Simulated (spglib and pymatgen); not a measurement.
```yaml
crystal:
  lattice:
    - [5.16438, -1.73619, 0.00000]
    - [5.16438, 1.73619, 0.00000]
    - [-1.47848, 0.00000, 5.48875]
  atoms:
    - { symbol: Sm, position: [0.60097, 0.60097, 0.81840] }
    - { symbol: Sm, position: [0.39903, 0.39903, 0.18160] }
    - { symbol: Cr, position: [0.84094, 0.84094, 0.60221] }
    - { symbol: Cr, position: [0.15906, 0.15906, 0.39779] }
    - { symbol: C, position: [0.70541, 0.70541, 0.28472] }
    - { symbol: C, position: [0.29459, 0.29459, 0.71528] }
    - { symbol: C, position: [0.00000, 0.00000, 0.50000] }
```

**Question.** Convert this structure to an XYZ file.

**Answer.** 
```xyz
7
Lattice="5.1644 -1.7362 0.0000 5.1644 1.7362 0.0000 -1.4785 0.0000 5.4888" Properties=species:S:1:pos:R:3 pbc="T T T"
Sm     4.9973     0.0000     4.4920
Sm     3.8530     0.0000     0.9968
Cr     7.7955     0.0000     3.3054
Cr     1.0548     0.0000     2.1834
C      6.8651     0.0000     1.5628
C      1.9852     0.0000     3.9260
C     -0.7392     0.0000     2.7444
```

Coordinates from mp-1078035 of the Materials Project (computed, not measured). By spglib and pymatgen, symprec 0.01 Å.
